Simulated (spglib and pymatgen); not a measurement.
Space group P6₃/mmc (No. 194); a = b = 6.126 Å, c = 14.551 Å, α = β = 90.00°, γ = 120.00°

```json
[
 {"atom": "K", "site": "2b", "symmetry": "-6m2", "x": "0.0000", "y": "0.0000", "z": "0.2500"},
 {"atom": "K", "site": "4f", "symmetry": "3m.", "x": "0.3333", "y": "0.6667", "z": "0.1165"},
 {"atom": "Na", "site": "2a", "symmetry": "-3m.", "x": "0.0000", "y": "0.0000", "z": "0.0000"},
 {"atom": "Re", "site": "4f", "symmetry": "3m.", "x": "0.6667", "y": "0.3333", "z": "0.1492"},
 {"atom": "O", "site": "6h", "symmetry": "mm2", "x": "0.5308", "y": "0.0616", "z": "0.2500"},
 {"atom": "O", "site": "12k", "symmetry": ".m.", "x": "0.3658", "y": "0.1829", "z": "0.0936"}
]
```

Question: Treat the ions as point charges K +1, Na +1, Re +7, O -2: what are the Madelung potentials and the lattice sum per formula unit?

Answer: Ewald energy -728.07 eV per K3NaRe2O9 (-70248 kJ/mol). Potentials: K (2b) -11.10 V, K (4f) -11.09 V, Na (2a) -20.33 V, Re (4f) -64.25 V, O (6h) 31.61 V, O (12k) 26.11 V (zero of potential: the cell average). This is the point-charge term alone, without repulsion, polarisation or covalency.

Coordinates from mp-541393 of the Materials Project (computed, not measured). By spglib and pymatgen, symprec 0.01 Å.
